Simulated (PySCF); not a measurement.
Gas-phase reaction: 2 GaF + H2 = 2 GaH + F2

Method: PySCF energies plus ideal-gas RRHO corrections (1 bar). † marks an energy on the PBE0/def2-TZVP geometry and frequencies; other levels use their own. CCSD(T) freezes the core. All species are closed-shell singlets. B3LYP is the form with VWN-RPA correlation. Ga: all electrons, no relativistic terms. GaH: computed as isolated molecules; such fragments, hydroxides, amides, oligomers or adducts are transient or little studied in the gas. CCSD(T) isn't extrapolated to the basis-set limit; its ΔH°(298 K) is 861.0 kJ in def2-SVP and 879.1 kJ in def2-TZVPP. The harmonic model lacks anharmonicity and excited electronic states, which grow with temperature; levels with a mode under 35 cm⁻¹ are left out.

ΔH° and ΔS° at 298 K: B3LYP/def2-TZVP† 884 kJ, 15 J/K; CCSD(T)/def2-TZVPP† 879 kJ, 15 J/K; M06-2X/def2-TZVP† 914 kJ, 15 J/K; PBE/def2-SVP 849 kJ, 16 J/K.

**Question.** With the heat capacities included, give log10 K (1 bar) at 600, 1600, 1800, 2000, 2500 K from B3LYP/def2-TZVP†, CCSD(T)/def2-TZVPP†, M06-2X/def2-TZVP†, PBE/def2-SVP.

**Answer.** 
```
T (K)  B3LYP/def2-TZVP†  CCSD(T)/def2-TZVPP†  M06-2X/def2-TZVP†  PBE/def2-SVP
-----  ----------------  -------------------  -----------------  ------------
600               -76.3                -75.8              -78.9         -73.2
1600              -28.2                -28.1              -29.2         -27.0
1800              -25.0                -24.9              -25.9         -23.9
2000              -22.5                -22.3              -23.2         -21.5
2500              -17.8                -17.7              -18.5         -17.0
```
